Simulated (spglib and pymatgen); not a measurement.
Space group F-43m (No. 216); a = 7.746 Å, b = 7.746 Å, c = 7.746 Å, α = 90.00°, β = 90.00°, γ = 90.00°

```csv
atom,site,symmetry,x,y,z
Zn,4c,-43m,0.2500,0.2500,0.2500
S,4a,-43m,0.0000,0.0000,0.0000
O,16e,.3m,0.1083,0.1083,0.1083
```

Expand the sites to the full conventional cell.

24 atoms, in fractional coordinates:

```tsv
atom	x	y	z
Zn	0.2500	0.2500	0.2500
Zn	0.2500	0.7500	0.7500
Zn	0.7500	0.2500	0.7500
Zn	0.7500	0.7500	0.2500
S	0.0000	0.0000	0.0000
S	0.0000	0.5000	0.5000
S	0.5000	0.0000	0.5000
S	0.5000	0.5000	0.0000
O	0.1083	0.1083	0.1083
O	0.1083	0.3917	0.3917
O	0.1083	0.6083	0.6083
O	0.1083	0.8917	0.8917
O	0.3917	0.1083	0.3917
O	0.3917	0.3917	0.1083
O	0.3917	0.6083	0.8917
O	0.3917	0.8917	0.6083
O	0.6083	0.1083	0.6083
O	0.6083	0.3917	0.8917
O	0.6083	0.6083	0.1083
O	0.6083	0.8917	0.3917
O	0.8917	0.1083	0.8917
O	0.8917	0.3917	0.6083
O	0.8917	0.6083	0.3917
O	0.8917	0.8917	0.1083
```

Coordinates from mp-545756 of the Materials Project (computed, not measured). By spglib and pymatgen, symprec 0.01 Å.
